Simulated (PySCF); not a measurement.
C3H6O2Si, SMILES O1[SiH2]C([C@H]1C)=O.

Coordinates come from a B3LYP-D3(BJ)/def2-SVP optimisation. The structure was generated by enumeration; whether it is a known compound was not checked.

Method: PySCF with r2SCAN/def2-TZVP.

Gas-phase values at a fixed geometry.

The total energy is -557.81139 hartree and the highest occupied level is -5.84 eV. The lowest empty level is -2.58 eV. The orbital gap is 3.25 eV. The dipole moment is 1.01 D. The quadrupole, principal values (traceless, Buckingham form, about the centre of nuclear charge) comes out as -11.31, 3.26, 8.05 D·Å and the mean static polarisability is 67.3 bohr³ (9.97 Å³). The polarisability, principal values is 55.2, 62.0, 84.6 bohr³.
